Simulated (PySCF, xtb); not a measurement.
Be₃, SMILES [Be]1[Be][Be]1.

GFN2-xTB (xtb 6.7.1) at its own geometry gives an orbital gap of 2.54 eV and a dipole moment of 0.00 D.

Coordinates come from a B3LYP-D3(BJ)/def2-TZVPD optimisation.

What does ωB97X/def2-TZVPD in PySCF give? (Estimate from the structure and the level; the computed values follow.)

gap 6.39 eV (levels -7.28 and -0.90 eV), dipole 0.00 D.
